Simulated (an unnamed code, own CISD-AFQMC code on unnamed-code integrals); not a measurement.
CHCl, SMILES `[CH]Cl` (triplet; the order of the spin states depends on the level) (charge 0, multiplicity 3). This triplet lies 0.24 eV above the relaxed singlet at the level composite: frozen-core CCSD(T) with HF/cc-pV5Z and the correlation energy extrapolated as X^-3 from cc-pVQZ and cc-pV5Z, plus phaseless AFQMC minus CCSD(T) in cc-pVTZ // PBE0-D3(BJ)/def2-TZVP (unnamed code); other levels give the other order.

Cartesian coordinates (Å):
SMILES: [CH]Cl
```xyz
3

C     -0.2399     0.3656     0.0000
Cl     1.3449    -0.0793     0.0000
H     -1.1051    -0.2863     0.0000
```
Charge 0, spin multiplicity 3.

Frozen-core correlation energies in cc-pVTZ at a geometry from PBE0-D3(BJ)/def2-TZVP, on an HF energy of -497.87772 Ha (<S^2> = 2.02). Wave-function levels are from the unnamed code, the walk from an own CISD-AFQMC code on the unnamed code integrals (time step 0.005/Ha, trial state from CCSD amplitudes, largest double 0.03).

```tsv
level	correlation energy (mHa)
MP2	-298.1
CCSD	-328.0
CCSD(T)	-341.4
```

What correlation energy does phaseless AFQMC give, and where does it lie among these levels?

-343.0 ± 0.3 mHa (one standard error). AFQMC minus each level: MP2 -44.9 mHa, CCSD -14.9 mHa, CCSD(T) -1.5 mHa.
